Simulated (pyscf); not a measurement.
Thermochemistry of product channels of :HSi–PH₂ [singlet] + silylene (SiH₂) [singlet] on the singlet surface, in kJ/mol, from CCSD(T)/def2-TZVPP + ΔMP2(QZVPP) energies (ideal gas, 1 atm, RRHO with modes under 100 cm⁻¹ raised to 100, one conformer, R ln 2 for rigid chiral ones). PySCF, gas phase, ωB97X-D3(BJ)/def2-SVP geometries. MP2 and CC: frozen core, UHF for open shells. ΔMP2 is the change of the MP2 total energy from the triple- to the quadruple-zeta basis.

```json
[
 {"products": ":HSi–PH–SiH₃ [singlet]", "ΔE": "-291.4", "ΔH(298 K)": "-277.1", "ΔG(600 K)": "-172.1", "ΔG(900 K)": "-120.3"},
 {"products": "H₃Si–SiH=PH", "ΔE": "-307.4", "ΔH(298 K)": "-294.5", "ΔG(600 K)": "-200.3", "ΔG(900 K)": "-154.9"},
 {"products": "H₂Si=SiH–PH₂", "ΔE": "-236.1", "ΔH(298 K)": "-223.2", "ΔG(600 K)": "-133.8", "ΔG(900 K)": "-91.1"}
]
```

These are energies of the channels, which say nothing of barriers. :HSi–PH₂ [singlet] lies 47.9 kJ/mol over its isomer H₂Si=PH, and others may lie lower still (electronic energy, ωB97M-D3(BJ)). :HSi–PH–SiH₃ [singlet] lies 38.3 kJ/mol over its isomer cyclic H₅PSi₂ (SMILES [SiH2]1[SiH2]P1), and others may lie lower still (electronic energy, ωB97M-D3(BJ)). The CCSD(T) − MP2 part came from the unnamed code, without density fitting, on the same reference.
